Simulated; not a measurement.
**2H-YCl2 monolayer in a perpendicular field**

Wanted: the out-of-plane response of the 2H-YCl2 monolayer. A positive field points along +c.

Main program and level: unnamed code; plane-wave DFT, PBE-D3(BJ), built-in PAW.

### Step 1. Starting point

The cell holds 3 atoms: 2 Cl and 1 Y. Cell: a = 3.745 Å, b = 3.745 Å, c = 38.398 Å, α = 90.0°, β = 90.0°, γ = 120.0°. Vacuum lies along c.

### Step 2. Relaxation

The starting cell is a guess, so the in-plane lattice and the atoms are relaxed first, with the slab cut off from its images along the normal.

Contents of input.yaml:

```yaml
crystal:
  lattice:
    - [3.74484, 0.0, 0.0]
    - [-1.87242, 3.2431265731, 0.0]
    - [0.0, 0.0, 38.3983326639]
  atoms:
    - { symbol: Cl, position: [0.3333333333, 0.6666666667, 0.4518425358] }
    - { symbol: "Y", position: [0.0, 0.0, 0.5], spin: 1.0 }
    - { symbol: Cl, position: [0.3333333333, 0.6666666667, 0.5481574642] }
  periodic: [true, true, false]
magnetization:
  spin_polarized: true
kpoints:
  mp_grid: { grid: [12, 12, 1] }
hamiltonian:
  xc: pbe
  dispersion: d3bj
scf:
  occupations: { method: fermi_dirac, width: 0.05 }
  convergence: { dr2_threshold: 1.0e-09 }
relax:
  f_tol: 0.004
  max_steps: 90
  cell: {}
output:
  write_potential: true
  write_density: true
  volumetric_format: npy
```

Started as:

```bash
$ dft run input.yaml --threads 2 --pin off --max-ram 3072MiB --backend cpu --events-out ev --progress --plain --runs-dir out
```

Numbers of over 12 decimals in the logs are rounded to 6 here.

Log:

```text
Warning: relax.cell: scf.convergence.dr2_threshold = 1e-9 eV is looser than the 1.59876943614e-10 eV advised for a relaxation that steers and ends on the stress (1e-10 eV for each atom of the cell: 3, times the square of relax.cell.stress_2d_tol = 0.05 N/m over 13.7 Å (the atoms' height at the walk's start and 5 Å past either face), 3.650e-2 GPa, over a crystal's default 0.05). What an SCF threshold leaves in a stress goes as its square root, and in the free energy as the threshold itself, and one threshold admits the most on a small cell: [figures from the program's tests cut] Set scf.convergence.dr2_threshold to 1.59876943614e-10 eV or tighter. [rest of the remark cut]
Engine: dft, x86_64-unknown-linux-gnu
Pseudopotentials: kind: paw
Pseudopotential: Cl, paw, valence charge 7, recommended cutoff 420 eV (normal), Cl.paw
Pseudopotential: Y, paw, valence charge 11, recommended cutoff 420 eV (normal), Y.paw
Functional definition: PBE
  parameter kappa = 0.804
  parameter beta = 0.066725
  exchange = pbe_x(kappa = kappa, mu = beta*pi^2/3)
  correlation = pbe_c(beta = beta)
Crystal: 3 atoms, lattice volume = 466.347 Å³
Basis set: ecut = 420 eV, 9153 PW (Γ), exchange–correlation on 54×54×540 points (8 copies of the dense FFT grid, shifted against one another)
Bands: 17, of which v1, the nominal top of the filled ones, is band 13 counted from 1 (12 counted from 0)
Symmetry: 12 space group operations
Space group: P-6m2 (ITA 187), of the structure as read, at distance tolerance 7.8e-5 Å
Magnetic group: BNS 187.209 (UNI 1439), of the structure as read, at distance tolerance 7.8e-5 Å
k-points: 19 of 144 (time reversal used)
Non-local potential: Cl, projectors of the file, l = 0: 2, l = 1: 2, l = 2: 2
Non-local potential: Y, projectors of the file, l = 0: 3, l = 1: 2, l = 2: 2, l = 3: 1
PAW form: soft (Blöchl's): semilocal exchange-correlation on the pseudo side does not see the compensation charge
PAW one-centre angular grid: Cl, 110 points (default); XC on 64 Gauss nodes
PAW one-centre angular grid: Y, 590 points (default); XC on 64 Gauss nodes
Initial density: superposition of atomic densities (neutral atoms: chi_scale 0, normalization atom)
Starting moments: Σ|m| = 1 μB on 1 of 3 sites
Initial wavefunctions: pseudopotential atomic-orbital guess
Functional: x = pbe(κ = 0.804, μ = 0.219515), c = pbe(β = 0.066725)
SCF iter   1: F=—  HF=-6014.153035 eV  |F-HF|=—  |Δ(HF+E_count)|=         —  Δρ=6.26e-3 (↑6.26e-3 ↓5.33e-3)  dr2=7.81e-1  dr2_m=3.77e-2  M=0.893 μB ∫|m|=0.903 μB  β_m=0.30  ethr=3.10e-3  ⟨swp⟩=14.0  Hψ=5643  notcnv=0
Mixer restart at iter 1: flushing history
preconditioner: auto → LDOS  [metal: Δε(μ)=0.021 eV  Ē_g=7.543 eV  σ=0.050 eV  W_gap=0.10  n_scr=20 (ndim 8)  ℏωp=6.2 eV  f_vac=0.800  D(μ)=1.26/eV (n_scr^D=8)]
spin=Collinear: LDOS preconditioning applied to the charge; magnetization (m = ρ↑ − ρ↓) channel mixes plain (no charge-response kernel on spin).
SCF iter   2: F=—  HF=-6014.058825 eV  |F-HF|=—  |Δ(HF+E_count)|=   9.42e-2  Δρ=4.02e-3 (↑4.02e-3 ↓3.28e-3)  dr2=2.23e-1  dr2_m=2.20e-2  M=0.957 μB ∫|m|=0.966 μB  β_m=0.45  ethr=3.10e-3  ⟨swp⟩=2.9  Hψ=1322  notcnv=0
preconditioner: auto → Resta (q_TF=auto, 1.675 Å⁻¹)  ε∞=1.7  [insulator: Δε(μ)=0.148 eV  Ē_g=7.376 eV  σ=0.050 eV  W_gap=0.61  n_scr=20 (ndim 8)  ℏωp=6.2 eV  f_vac=0.802  D(μ)=0.62/eV (n_scr^D=6)  ε∞_Penn≈1.7  vacuum switching on, ρ_ref=3.9e-3 e/Å³]
spin=Collinear: Resta preconditioning applied to the charge; magnetization (m = ρ↑ − ρ↓) channel mixes plain (no charge-response kernel on spin).
SCF iter   3: F=—  HF=-6014.113867 eV  |F-HF|=—  |Δ(HF+E_count)|=         —  Δρ=1.54e-3 (↑1.54e-3 ↓1.45e-3)  dr2=1.45e-2  dr2_m=4.10e-3  M=0.996 μB ∫|m|=1.005 μB  β_m=0.45  ethr=8.91e-4  ⟨swp⟩=3.8  Hψ=1646  notcnv=0
SCF iter   4: F=—  HF=-6014.130030 eV  |F-HF|=—  |Δ(HF+E_count)|=   1.62e-2  Δρ=8.86e-4 (↑8.86e-4 ↓7.84e-4)  dr2=4.19e-3  dr2_m=1.42e-3  M=0.999 μB ∫|m|=1.008 μB  β_m=0.69  ethr=5.79e-5  ⟨swp⟩=2.6  Hψ=1394  notcnv=0
SCF iter   5: F=—  HF=-6014.137566 eV  |F-HF|=—  |Δ(HF+E_count)|=   7.54e-3  Δρ=1.57e-4 (↑1.35e-4 ↓1.57e-4)  dr2=7.48e-4  dr2_m=1.17e-5  M=1.000 μB ∫|m|=1.009 μB  β_m=0.60  ethr=1.68e-5  ⟨swp⟩=3.0  Hψ=1533  notcnv=0
SCF iter   6: F=—  HF=-6014.137467 eV  |F-HF|=—  |Δ(HF+E_count)|=   9.90e-5  Δρ=5.01e-5 (↑5.01e-5 ↓3.83e-5)  dr2=3.80e-5  dr2_m=1.42e-6  M=1.000 μB ∫|m|=1.009 μB  β_m=0.63  ethr=2.99e-6  ⟨swp⟩=2.6  Hψ=1109  notcnv=0
SCF iter   7: F=—  HF=-6014.137472 eV  |F-HF|=—  |Δ(HF+E_count)|=   4.89e-6  Δρ=1.74e-5 (↑1.58e-5 ↓1.74e-5)  dr2=2.34e-6  dr2_m=3.72e-7  M=1.000 μB ∫|m|=1.009 μB  β_m=0.72  ethr=1.52e-7  ⟨swp⟩=3.6  Hψ=1401  notcnv=0
SCF iter   8: F=—  HF=-6014.137474 eV  |F-HF|=—  |Δ(HF+E_count)|=   2.05e-6  Δρ=4.14e-6 (↑4.14e-6 ↓3.31e-6)  dr2=1.11e-7  dr2_m=3.38e-8  M=1.000 μB ∫|m|=1.008 μB  β_m=0.86  ethr=9.36e-9  ⟨swp⟩=3.2  Hψ=1316  notcnv=0
SCF iter   9: F=—  HF=-6014.137474 eV  |F-HF|=—  |Δ(HF+E_count)|=   1.25e-7  Δρ=7.42e-7 (↑7.42e-7 ↓5.88e-7)  dr2=3.02e-9  dr2_m=1.38e-9  M=1.000 μB ∫|m|=1.008 μB  β_m=0.91  ethr=4.46e-10  ⟨swp⟩=3.1  Hψ=1367  notcnv=0
SCF iter  10: F=-6014.137474 eV  HF=-6014.137474 eV  |F-HF|=2.75e-10  |Δ(HF+E_count)|=   6.54e-9  Δρ=9.90e-8 (↑9.90e-8 ↓8.05e-8)  dr2=2.27e-11  dr2_m=2.79e-11  M=1.000 μB ∫|m|=1.008 μB  ethr=4.00e-12  ⟨swp⟩=8.1  Hψ=5217  notcnv=0
SCF 1 converged in 10 iterations: F = -6014.137474 eV  dr2 = 2.27e-11
  greatest PAW one-centre occupation: 0.993 electrons in one spin orbital (limit 2), on the Y atom at site 1 (counted from 0), in its partial waves of l = 0
relax step   1: F+E_penalty+E_count = -6014.13747447 eV  Δ(F+E_penalty+E_count) = +0.000e0 eV  max|allowed force component| = 8.739e-1 eV/Å  Δτ_max = 0.0000 Å  P = -2.172 N/m  Ω = 466.347 Å³  fix = [c, alpha, beta]  reactions: c -0.000 N/m  (10 SCF iters, accepted)
Crystal: 3 atoms, lattice volume = 464.361 Å³
Basis set: ecut = 420 eV, 9117 PW (Γ), exchange–correlation on 54×54×540 points (8 copies of the dense FFT grid, shifted against one another)
Initial density: handed on by an earlier stage of this run
Starting moments: Σ|m| = 1 μB on 1 of 3 sites; this step starts from the density that it was given
Initial wavefunctions: those handed on with the density
iter 1 solved again at ethr=8.63e-4 eV; its pass at ethr=3.10e-3 eV (dr2=2.16e-1 eV) is discarded
SCF iter   1: F=—  HF=-6014.289904 eV  |F-HF|=—  |Δ(HF+E_count)|=         —  Δρ=2.03e-3 (↑2.00e-3 ↓2.03e-3)  dr2=2.33e-1  dr2_m=5.82e-4  M=0.988 μB ∫|m|=1.002 μB  β_m=0.30  ethr=8.63e-4  ⟨swp⟩=1.7  Hψ=5484  notcnv=0
[...]
SCF iter   7: F=—  HF=-6014.273319 eV  |F-HF|=—  |Δ(HF+E_count)|=   2.77e-8  Δρ=6.49e-7 (↑6.12e-7 ↓6.49e-7)  dr2=2.30e-9  dr2_m=9.99e-10  M=0.998 μB ∫|m|=1.012 μB  β_m=0.79  ethr=7.81e-11  ⟨swp⟩=3.1  Hψ=1377  notcnv=0
SCF iter   8: F=—  HF=-6014.273319 eV  |F-HF|=—  |Δ(HF+E_count)|=   4.12e-9  Δρ=1.33e-7 (↑1.33e-7 ↓9.28e-8)  dr2=6.08e-11  dr2_m=3.54e-11  M=0.998 μB ∫|m|=1.012 μB  β_m=0.89  ethr=9.21e-12  ⟨swp⟩=3.1  Hψ=1409  notcnv=0
SCF iter   9: F=-6014.273319 eV  HF=-6014.273319 eV  |F-HF|=4.00e-11  |Δ(HF+E_count)|=  2.49e-10  Δρ=1.94e-8 (↑1.94e-8 ↓1.39e-8)  dr2=1.82e-12  dr2_m=7.59e-13  M=0.998 μB ∫|m|=1.012 μB  ethr=1.00e-12  ⟨swp⟩=6.9  Hψ=4399  notcnv=0
SCF 3 converged in 9 iterations: F = -6014.273319 eV  dr2 = 1.82e-12
relax step   3: F+E_penalty+E_count = -6014.27331905 eV  Δ(F+E_penalty+E_count) = -2.929e-2 eV  max|allowed force component| = 4.969e-2 eV/Å  Δτ_max = 0.0721 Å  P = -0.475 N/m  Ω = 458.952 Å³  energy of the carried Pulay correction = +1.955e-5 eV  fix = [c, alpha, beta]  reactions: c -0.000 N/m  (9 SCF iters, accepted)
[...]
relax step   4: F+E_penalty+E_count = -6014.27517084 eV  Δ(F+E_penalty+E_count) = -1.852e-3 eV  max|allowed force component| = 1.293e-2 eV/Å  Δτ_max = 0.0004 Å  P = -0.172 N/m  Ω = 455.511 Å³  energy of the carried Pulay correction = +2.876e-5 eV  fix = [c, alpha, beta]  reactions: c -0.000 N/m  (7 SCF iters, accepted)
[...]
relax step   5: F+E_penalty+E_count = -6014.27545559 eV  Δ(F+E_penalty+E_count) = -2.848e-4 eV  max|allowed force component| = 7.800e-4 eV/Å  Δτ_max = 0.0010 Å  P = +0.004 N/m  Ω = 453.388 Å³  energy of the carried Pulay correction = +3.447e-5 eV  fix = [c, alpha, beta]  reactions: c +0.000 N/m  (7 SCF iters, accepted)
Basis set: ecut = 420 eV, 8889 PW (Γ), exchange–correlation on 50×50×540 points (8 copies of the dense FFT grid, shifted against one another)
Initial wavefunctions: pseudopotential atomic-orbital guess (no wavefunctions were taken with the density)
iter 1 solved again at ethr=7.18e-8 eV; its pass at ethr=3.10e-3 eV (dr2=1.79e-5 eV) is discarded
SCF iter   1: F=—  HF=-6014.275398 eV  |F-HF|=—  |Δ(HF+E_count)|=         —  Δρ=1.92e-6 (↑1.83e-6 ↓1.92e-6)  dr2=6.36e-9  dr2_m=2.04e-9  M=0.998 μB ∫|m|=1.012 μB  β_m=0.65  ethr=7.18e-8  ⟨swp⟩=6.8  Hψ=8832  notcnv=0
preconditioner: auto → Resta (q_TF=auto, 1.683 Å⁻¹)  ε∞=1.7  [insulator: Δε(μ)=0.403 eV  Ē_g=7.701 eV  σ=0.050 eV  W_gap=0.96  n_scr=20 (ndim 8)  ℏωp=6.3 eV  f_vac=0.812  D(μ)=0.03/eV (n_scr^D=0)  ε∞_Penn≈1.7  vacuum switching on, ρ_ref=4.3e-3 e/Å³]
spin=Collinear: Resta preconditioning applied to the charge; magnetization (m = ρ↑ − ρ↓) channel mixes plain (no charge-response kernel on spin).
SCF iter   2: F=—  HF=-6014.275422 eV  |F-HF|=—  |Δ(HF+E_count)|=   2.36e-5  Δρ=7.11e-7 (↑6.78e-7 ↓7.11e-7)  dr2=2.01e-9  dr2_m=3.11e-10  M=0.998 μB ∫|m|=1.012 μB  β_m=0.59  ethr=2.55e-11  ⟨swp⟩=4.8  Hψ=2094  notcnv=0
SCF iter   3: F=—  HF=-6014.275422 eV  |F-HF|=—  |Δ(HF+E_count)|=   2.72e-9  Δρ=3.19e-7 (↑3.06e-7 ↓3.19e-7)  dr2=3.81e-10  dr2_m=6.50e-11  M=0.998 μB ∫|m|=1.012 μB  β_m=0.60  ethr=8.05e-12  ⟨swp⟩=2.7  Hψ=1107  notcnv=0
SCF iter   4: F=-6014.275422 eV  HF=-6014.275422 eV  |F-HF|=3.09e-11  |Δ(HF+E_count)|=   1.21e-9  Δρ=3.97e-8 (↑3.95e-8 ↓3.97e-8)  dr2=6.54e-11  dr2_m=1.36e-12  M=0.998 μB ∫|m|=1.012 μB  ethr=1.52e-12  ⟨swp⟩=10.4  Hψ=4949  notcnv=0
SCF 6 converged in 4 iterations: F = -6014.275422 eV  dr2 = 6.54e-11
relax step   6: F+E_penalty+E_count = -6014.27542196 eV  Δ(F+E_penalty+E_count) = +3.363e-5 eV  max|allowed force component| = 7.929e-4 eV/Å  Δτ_max = 0.0000 Å  P = +0.004 N/m  Ω = 453.388 Å³  fix = [c, alpha, beta]  reactions: c +0.000 N/m  stress off target by 3.71e-3 N/m on what of the cell is left free  SCF on the basis re-selected at this cell (its energy is not comparable with the rows above)  (4 SCF iters)
basis re-selected at this cell: Δ(F+E_penalty+E_count) = +3.363e-5 eV, ΔP = -0.000 N/m vs the last step (what re-selecting the basis moved, of the pressure what is left beyond the Pulay correction that the steps carried, after the strain that the cell walked since its last selection, with what the two solves' SCF thresholds leave and, on support functions, any second-order correction that the steps lacked; it is no measure of the basis error at this ecutwfc). The dense FFT grid was sized anew with the basis: this SCF ran on 25×25×270 points, the steps before it on 27×27×270, so part of this shift can come from that change (see relax.cell in the input reference). [rest of the remark cut]
WARN: The output density's exchange-correlation potential varies sharply where the density is thin. Do not read a vacuum level from v_tot or v_xc, or from such a field of the output density. On a cell that repeats whose density bears no net charge and no dipole along the vacuum's axis use v_es (v_loc + v_h of the components); under efield.dipole_correction with no amplitude use v_es + v_field, which holds any externa [...]
SCF converged after 4 iterations
Magnetization: 0.9984 μB (12.9992 up, 12.0008 down)
Absolute magnetization: 1.0117 μB (∫|ρ↑−ρ↓|, with the PAW one-centre terms)
Spin contamination: 0.0022 ħ² per cell (⟨S²⟩ above its minimum at these occupations)
Per-site moments (μB) at R_I (Å): [(0.029854, 1.131470), (0.338835, 1.131470), (0.029854, 1.131470)]
Free energy (F): -6014.275422 eV
Harris-Foulkes:  -6014.275422 eV  (|F-HF|=3.09e-11)
Internal energy: -6014.274951 eV  (E = F + TS)
E sigma→0 (E₀):  -6014.275186 eV
Entropy (-TS):   -0.000471 eV (-0.157 meV/atom)
Fermi energy:    -3.969931 eV
--- Per-component energies (eV) ---
  E_band       = -462.911284
  E_kinetic    = 629.849644
  E_local      = -39326.825250  (includes V_loc(G=0)·N_el)
  E_nonlocal   = 106.584626
  E_hartree    = 19309.796918
  E_xc         = -389.155341
  E_vxc        = -445.245165  (∫ρ·V_xc dr)
  E_paw        = -4143.922135  (= ΣΔE_a)
  E_vpaw       = -46.869791  (= ΣTr[D̂ρ^β])
  E_aug_tail   = 0.000183  (compensation charges beyond the density's cutoff)
  E_ewald      = 17799.943980
  E_disp       = -0.547578  (pairwise vdW)
  E_smearing   = -0.000471  (= −TS)
  E_closure    = 0.000000  (closes the sum)
  Σ components = -6014.275422   (vs F -6014.275422, Δ=0.00e0)
--- Forces (eV/Å), atoms counted from 1 ---
  atom   1  Cl    -0.00000000     0.00000000    -0.00079291
  atom   2  Y      0.00000000     0.00000000     0.00000000
  atom   3  Cl    -0.00000000     0.00000000     0.00079291
  max |Σ_I F_I| component: 5.09e-16 eV/Å
--- 2D stress c σ (N/m, compression-positive) ---
        0.003712      -0.000000      -0.000000
       -0.000000       0.003712      -0.000000
       -0.000000      -0.000000       0.000000
  P = ½ c Tr σ = 0.0037 N/m
--- Band table (eV; the first three rows and the last of 38) ---
  k-point 0 ↑: bands = [... 9 lower, -8.8471, -8.6119, -8.6119, -4.1449, -2.5971, -2.5971, -2.5836, -1.5440]
  k-point 1 ↑: bands = [... 9 lower, -8.8398, -8.6619, -8.6339, -4.1978, -2.6044, -2.5173, -2.3100, -1.6833]
  k-point 2 ↑: bands = [... 9 lower, -8.8231, -8.7926, -8.6951, -4.3887, -2.4975, -2.2697, -1.7959, -1.6200]
  k-point 18 ↓: bands = [... 9 lower, -9.6534, -9.2996, -8.9061, -2.8640, -1.2286, -0.7739, -0.3916, -0.0491]
  the weakly bound empty levels are not read free of the cell's end (no_gap_told)
--- Relaxed structure (5 steps of the walk, 5 accepted, 1 SCFs on fresh bases) ---
  F+E_penalty+E_count = -6014.27542196 eV   max|allowed force component| = 7.929e-4 eV/Å   (the final SCF, on the basis selected at the relaxed cell)
  cell:  # Å, volume = 453.3882 Å³
    - [3.692441, -2.9087047679833013e-18, 0]
    - [-1.846221, 3.197748, 0]
    - [0, 0, 38.3983326639]
  atoms:
    - { symbol: Cl, position: [0.333333, 0.666667, 0.455050] }
    - { symbol: Y, position: [0, -2.878355989888598e-17, 0.500000] }
    - { symbol: Cl, position: [0.333333, 0.666667, 0.544950] }
```

The job ended after 4.6 min (2 threads of Intel Xeon at 2.50GHz (Skylake/Cascade Lake), shared host; peak memory 0.82 GiB; 5.9 min of CPU time).

Step by step:

```csv
step,energy less that of the first step (eV),largest force component (eV/Å),volume (Å³)
1,0.0000,0.8739,466.35
2,-0.1066,0.4321,464.36
3,-0.1358,0.0497,458.95
4,-0.1377,0.0129,455.51
5,-0.1380,0.0008,453.39
6*,-0.1379,0.0008,453.39
```

Relaxation steps marked * repeat the geometry before them on a plane-wave basis chosen anew for their cell, so energy and pressure can jump there.

Forces are held to the 12 operations that the run works with; a distortion that breaks them can't arise in this run.

```csv
cell as run,before,after,change
a (Å),3.745,3.692,-1.4 %
b (Å),3.745,3.692,-1.4 %
```

The atoms that moved most (Å, along periodic axes as changes of fractional coordinates times the final cell, across vacuum about the mean position):

```csv
atom,dx,dy,dz,length
Cl1,0.000,0.000,0.123,0.123
Cl3,0.000,0.000,-0.123,0.123
```

Final coordinates:

```cif
data_structure
_symmetry_space_group_name_H-M 'P 1'
_symmetry_Int_Tables_number 1
_cell_length_a 3.6924
_cell_length_b 3.6924
_cell_length_c 38.3983
_cell_angle_alpha 90.000
_cell_angle_beta 90.000
_cell_angle_gamma 120.000
_cell_volume 453.39
loop_
_atom_site_label
_atom_site_type_symbol
_atom_site_fract_x
_atom_site_fract_y
_atom_site_fract_z
_atom_site_occupancy
Cl1 Cl 0.33333 0.66667 0.45505 1
Y2 Y 0.00000 0.00000 0.50000 1
Cl3 Cl 0.33333 0.66667 0.54495 1
```

Numbers from this step:

| Quantity | Value |
| --- | --- |
| energy at zero smearing | -6014.2752 eV |
| total moment | 0.9984 μB |
| site moments | 0.02985, 0.3388, 0.02985 μB |

Site moment by atom:

```csv
atom,site moment (μB)
Cl1,0.030
Y2,0.339
Cl3,0.030
```

The lattice constant a goes from 3.745 to 3.692 Å.

(Continued in part 2 of 2.)

[Logs are printed without paths, hosts, clocks, repeated set-up lines and the standing remarks that a program may print on its own settings, such as how far it seeks lower states.]

[Hosts, paths, dates, database ids (printed as entryN), source tags and the programs' standing remarks are cut or masked in the printed files.]

[Maps of the electrostatic potential energy from the program leave out the sawtooth potential of an applied field or a dipole correction, so their vacuum need not be flat; planar profiles and work functions include it.]
